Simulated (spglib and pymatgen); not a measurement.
Total pair distribution g(r) of the ideal crystal, all pairs weighted alike, broadened by a Gaussian of σ = 0.08 Å:

(r (Å), g(r)): (1.4, 0.00); (1.5, 0.01); (1.6, 0.23); (1.7, 1.27); (1.8, 1.57); (1.9, 0.45); (2.0, 0.35); (2.1, 1.70); (2.2, 2.56); (2.3, 1.58); (2.4, 0.55); (2.5, 0.08); (2.6, 0.13); (2.7, 0.48); (2.8, 0.66); (2.9, 1.09); (3.0, 1.55); (3.1, 1.52); (3.2, 1.21); (3.3, 1.23); (3.4, 1.54); (3.5, 1.40); (3.6, 0.96); (3.7, 1.01); (3.8, 1.11); (3.9, 0.87); (4.0, 0.92); (4.1, 0.85); (4.2, 0.52); (4.3, 0.66); (4.4, 1.10); (4.5, 1.07); (4.6, 0.82); (4.7, 0.62); (4.8, 0.64); (4.9, 0.86); (5.0, 1.19); (5.1, 1.21); (5.2, 1.42); (5.3, 1.34); (5.4, 1.05); (5.5, 1.10); (5.6, 0.89); (5.7, 0.84); (5.8, 1.27); (5.9, 1.25); (6.0, 0.94)

Q: To which candidate does the pair distribution belong?
A) Mn(SeO3)2, P2₁/c (No. 14), a = 5.0742 Å, b = 6.7472 Å, c = 8.7914 Å, α = γ = 90.00°, β = 124.23°
B) Rb2Mn3O4, C2/c (No. 15), a = 15.5640 Å, b = 6.6529 Å, c = 5.9790 Å, α = γ = 90.00°, β = 101.93°
C) Mn2GeO4, Pnma (No. 62), a = 10.6907 Å, b = 6.2951 Å, c = 5.0639 Å, α = β = γ = 90.00°
D) Na4GeO4, P-1 (No. 2), a = 5.6576 Å, b = 5.6637 Å, c = 8.5459 Å, α = 81.35°, β = 71.36°, γ = 68.11°

A: C, Mn2GeO4, Pnma (No. 62), a = 10.6907 Å, b = 6.2951 Å, c = 5.0639 Å, α = β = γ = 90.00°

Other candidates: Rb2Mn3O4, DFT-relaxed, Materials Project mp-1188117; Mn(SeO3)2, DFT-relaxed, Materials Project mp-28669; Na4GeO4, DFT-relaxed, Materials Project mp-2970.

Structure: Materials Project mp-20223, relaxed with DFT. (spglib and pymatgen; tolerance 0.01 Å.)
